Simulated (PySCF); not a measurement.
Gas-phase reaction: Sb₂ + 6 HBr → 2 SbH₃ + 3 Br₂

Energies from PySCF (xtb for GFN2), thermal terms from the rigid-rotor harmonic-oscillator model, ideal gas at 1 bar. † marks an energy on the PBE0/def2-TZVP geometry and frequencies; other levels use their own. MP2 and CCSD(T) freeze the core. All species are closed-shell singlets. B3LYP is the form with VWN-RPA correlation. Sb: scalar-relativistic def2 core potential, no spin-orbit coupling. Br: all electrons, no relativistic terms. MP2 isn't extrapolated to the basis-set limit. CCSD(T) isn't extrapolated to the basis-set limit.

```csv
level,"ΔH°(298 K), kJ"
B3LYP/def2-TZVP†,306
BLYP/def2-TZVP†,303
CCSD(T)/def2-SVP†,420
GFN2-xTB,[?]
M06-2X/def2-TZVP†,282
MP2/def2-SVP†,[?]
MP2/def2-TZVPP†,[?]
PBE/def2-TZVP†,287
PBE0/def2-SVP†,331
ωB97M-V/def2-TZVP†,278
ωB97X-V/def2-TZVP†,[?]
```

Problem. Complete the blanks.

Solution. 
- GFN2-xTB, ΔH°(298 K), kJ: 135
- MP2/def2-SVP†, ΔH°(298 K), kJ: 467
- MP2/def2-TZVPP†, ΔH°(298 K), kJ: 424
- ωB97X-V/def2-TZVP†, ΔH°(298 K), kJ: 266
